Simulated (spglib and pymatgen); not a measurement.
```cif
data_Ca4Nb4O12
_chemical_formula_sum 'Ca4 Nb4 O12'
_space_group_name_H-M_alt 'Pnma'
_space_group_IT_number 62
_space_group_name_Hall '-P 2ac 2n'
_cell_length_a 5.71632
_cell_length_b 7.98312
_cell_length_c 5.55887
_cell_angle_alpha 90.000
_cell_angle_beta 90.000
_cell_angle_gamma 90.000
loop_
_space_group_symop_operation_xyz
  'x, y, z'
  '-x, -y, -z'
  '-x+1/2, -y, z+1/2'
  'x+1/2, y, -z+1/2'
  'x+1/2, -y+1/2, -z+1/2'
  '-x+1/2, y+1/2, z+1/2'
  '-x, y+1/2, -z'
  'x, -y+1/2, z'
loop_
_atom_site_label
_atom_site_type_symbol
_atom_site_symmetry_multiplicity
_atom_site_Wyckoff_symbol
_atom_site_fract_x
_atom_site_fract_y
_atom_site_fract_z
_atom_site_occupancy
Ca1 Ca 4 c 0.05195 0.25000 0.00872 1
Nb1 Nb 4 b 0.00000 0.00000 0.50000 1
O1 O 8 d 0.29670 0.04554 0.30095 1
O2 O 4 c 0.02772 0.75000 0.41240 1
```

Task: Decompose the zone-centre vibrations into irreducible representations and say which are IR or Raman active.

Result: Point group mmm, 20 atoms in the primitive cell, 60 modes. Γ = 7Ag + 5B1g + 7B2g + 5B3g + 8Au + 10B1u + 8B2u + 10B3u. Acoustic: B1u + B2u + B3u. IR active: 9B1u + 7B2u + 9B3u. Raman active: 7Ag + 5B1g + 7B2g + 5B3g. Silent: 8Au. (Labels as in phonopy's character tables, standard setting.)

The structure is the DFT-relaxed one (GGA, GGA+U or r2SCAN) of Materials Project entry mp-4957. By spglib and pymatgen, symprec 0.01 Å.
